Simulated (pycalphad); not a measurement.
Computed with pycalphad from the COST 507 light-alloy database (1999), at 1 atm. These are 1990s assessments: newer ones move some temperatures and phases. Kinetics are ignored, which matters at the lower temperatures.

Q: How does the equilibrium phase assembly of Al-2.47Mg-1.94Cu (at.%) change on cooling from 1100 K to 380 K?

A: 
```tsv
T (K)	phases above	phases below
910.7	LIQUID	FCC_A1 + LIQUID
801.8	FCC_A1 + LIQUID	FCC_A1
755.8	FCC_A1	ALCU_THETA + FCC_A1
741.8	ALCU_THETA + FCC_A1	ALCU_THETA + FCC_A1 + SPHASE
621.5	ALCU_THETA + FCC_A1 + SPHASE	FCC_A1 + SPHASE
409.8	FCC_A1 + SPHASE	FCC_A1 + SPHASE + TAU
```
Changes were sought between steps of 40 K, so a narrower field can be missed.

Database names, with the compositions (at.%) that they take in these runs: ALCU_THETA: Al 67 Cu 32; SPHASE: Al 50 Mg 25 Cu 25; TAU: Al 49 Mg 39 Cu 11. FCC_A1 is fcc.
